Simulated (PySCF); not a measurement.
Gas-phase reaction: 2 SiO + 4 HOF ⇌ 2 SiF₂(OH)₂ + O₂

Method: PySCF energies plus ideal-gas RRHO corrections (1 bar). † marks an energy on the PBE0/def2-TZVP geometry and frequencies; other levels use their own. CCSD(T) freezes the core. 6-31G* has spherical d functions here. Open shells (unrestricted): O₂ (multiplicity 3); the rest are closed-shell singlets. B3LYP is the form with VWN-RPA correlation. SiF₂(OH)₂: computed as isolated molecules; such fragments, hydroxides, amides, oligomers or adducts are transient or little studied in the gas. CCSD(T) isn't extrapolated to the basis-set limit. Warning, large T1 diagnostic: SiO (CCSD(T)/def2-TZVPP†).

```
level                ΔH°(298 K), kJ
-------------------  --------------
B3LYP/6-31G*                      ?
CCSD(T)/def2-TZVPP†           -2401
PBE/def2-SVP                  -2198
r2SCAN/def2-TZVP†                 ?
ωB97M-V/def2-TZVP†            -2392
```

Q: Complete the blanks.

A: 
- B3LYP/6-31G*, ΔH°(298 K), kJ: -2264
- r2SCAN/def2-TZVP†, ΔH°(298 K), kJ: -2457
